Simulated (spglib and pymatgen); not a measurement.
**Sr2NiMoO6 in I4/m**

Space group I4/m (No. 87); a = b = 5.6125 Å, c = 8.0601 Å, α = β = γ = 90.00°

```
atom  site  symmetry       x       y       z
----  ----  --------  ------  ------  ------
Sr      4d      -4..  0.0000  0.5000  0.2500
Ni      2a     4/m..  0.0000  0.0000  0.0000
Mo      2b     4/m..  0.0000  0.0000  0.5000
O       4e       4..  0.0000  0.0000  0.2582
O       8h       m..  0.2176  0.2992  0.0000
```

Task: List all atoms of the conventional cell.

Result: 20 atoms, in fractional coordinates:

```json
[
 {"atom": "Sr", "x": "0.0000", "y": "0.5000", "z": "0.2500"},
 {"atom": "Sr", "x": "0.0000", "y": "0.5000", "z": "0.7500"},
 {"atom": "Sr", "x": "0.5000", "y": "0.0000", "z": "0.2500"},
 {"atom": "Sr", "x": "0.5000", "y": "0.0000", "z": "0.7500"},
 {"atom": "Ni", "x": "0.0000", "y": "0.0000", "z": "0.0000"},
 {"atom": "Ni", "x": "0.5000", "y": "0.5000", "z": "0.5000"},
 {"atom": "Mo", "x": "0.0000", "y": "0.0000", "z": "0.5000"},
 {"atom": "Mo", "x": "0.5000", "y": "0.5000", "z": "0.0000"},
 {"atom": "O", "x": "0.0000", "y": "0.0000", "z": "0.2582"},
 {"atom": "O", "x": "0.0000", "y": "0.0000", "z": "0.7418"},
 {"atom": "O", "x": "0.5000", "y": "0.5000", "z": "0.2418"},
 {"atom": "O", "x": "0.5000", "y": "0.5000", "z": "0.7582"},
 {"atom": "O", "x": "0.2008", "y": "0.7176", "z": "0.5000"},
 {"atom": "O", "x": "0.2176", "y": "0.2992", "z": "0.0000"},
 {"atom": "O", "x": "0.2824", "y": "0.2008", "z": "0.5000"},
 {"atom": "O", "x": "0.2992", "y": "0.7824", "z": "0.0000"},
 {"atom": "O", "x": "0.7008", "y": "0.2176", "z": "0.0000"},
 {"atom": "O", "x": "0.7176", "y": "0.7992", "z": "0.5000"},
 {"atom": "O", "x": "0.7824", "y": "0.7008", "z": "0.0000"},
 {"atom": "O", "x": "0.7992", "y": "0.2824", "z": "0.5000"}
]
```

Coordinates from mp-18940 of the Materials Project (computed, not measured). Analysis: spglib and pymatgen, 0.01 Å.
